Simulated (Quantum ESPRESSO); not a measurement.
A self-consistent single point of CdF2 (I4mm, 3 atoms in the cell) with Quantum ESPRESSO.

Method: PBEsol, GBRV 1.5 ultrasoft (PBESOL) pseudopotentials (plane waves; Quantum ESPRESSO).

```
CdF2
1.0
    0.00000     2.68691     2.68691
    2.68691     0.00000     2.68691
    2.68691     2.68691     0.00000
Cd F
1 2
Cartesian
  0.00000   0.00000   0.05000
  1.34346   1.34346   1.34346
  4.03037   4.03037   4.03037
```

Reference input (self-consistent single point, DFT, PBEsol, plane waves, GBRV 1.5 ultrasoft (PBESOL) pseudopotentials): ecutwfc = 40 Ry; ecutrho = 200 Ry; occupations = smearing; smearing = fd; degauss = 0.00147 Ry; potentials = {Cd: cd_pbesol_v1.uspp.F.UPF, F: f_pbesol_v1.4.uspp.F.UPF}; K_POINTS = automatic 8 8 8 0 0 0; conv_thr = 1e-09 Ry. This run's input differs from it in these lines:

```diff
@@ -33,3 +33,3 @@
 K_POINTS automatic
-8 8 8  0 0 0
+5 5 5  0 0 0
```

The program printed (abridged):

```
     Self-consistent Calculation

     iteration #  1     ecut=    40.00 Ry     beta= 0.70

     Threshold (ethr) on eigenvalues was too large:
     Diagonalizing with lowered threshold

     negative rho (up, down):  1.985E-02 0.000E+00

     total energy              =    -211.63545011 Ry
     estimated scf accuracy    <       0.09176120 Ry

     iteration #  2     ecut=    40.00 Ry     beta= 0.70

     negative rho (up, down):  2.008E-02 0.000E+00

     total energy              =    -211.65113166 Ry
     estimated scf accuracy    <       0.09273730 Ry

     iteration #  3     ecut=    40.00 Ry     beta= 0.70

     negative rho (up, down):  2.013E-02 0.000E+00

     total energy              =    -211.67060157 Ry
     estimated scf accuracy    <       0.00115997 Ry

   [... 2 blocks of this kind left out ...]

     iteration #  6     ecut=    40.00 Ry     beta= 0.70

     negative rho (up, down):  2.016E-02 0.000E+00

     total energy              =    -211.67075923 Ry
     estimated scf accuracy    <       0.00000038 Ry

     iteration #  7     ecut=    40.00 Ry     beta= 0.70

     negative rho (up, down):  2.016E-02 0.000E+00
     End of self-consistent calculation

     the Fermi energy is     6.0445 ev

!    total energy              =    -211.67075931 Ry
     estimated scf accuracy    <          6.8E-10 Ry
     smearing contrib. (-TS)   =       0.00000000 Ry
     internal energy E=F+TS    =    -211.67075931 Ry

     convergence has been achieved in   7 iterations

     negative rho (up, down):  2.016E-02 0.000E+00

     Forces acting on atoms (cartesian axes, Ry/au):

     atom    1 type  1   force =     0.00000000    0.00000000   -0.01025689
     atom    2 type  2   force =     0.00000000    0.00000000    0.00512845
     atom    3 type  2   force =     0.00000000    0.00000000    0.00512845

     Total force =     0.012562     Total SCF correction =     0.000077

     negative rho (up, down):  2.016E-02 0.000E+00
          total   stress  (Ry/bohr**3)                   (kbar)     P=        6.92
   0.00004955   0.00000000  -0.00000000            7.29        0.00       -0.00
   0.00000000   0.00004955  -0.00000000            0.00        7.29       -0.00
   0.00000000   0.00000000   0.00004211            0.00        0.00        6.19

   JOB DONE.
```

The run converged in 7 iterations. Against the reference run the free energy hardly moves (within 1 meV/atom), the pressure hardly changes (0.70 to 0.69 GPa), the largest force moves little (0.266 to 0.264 eV/Å) and the gap on the mesh goes from 2.918 to 2.999 eV. The full log also holds: “c_bands:  1 eigenvalues not converged”.

The starting cell has typed, rounded lattice constants, without a prior relaxation at this level. Its lattice was rescaled by up to half a per cent. One atom was moved a little off its site on purpose. Another mesh or the band path of this cell gives a smaller gap, so this value is not converged in the mesh.
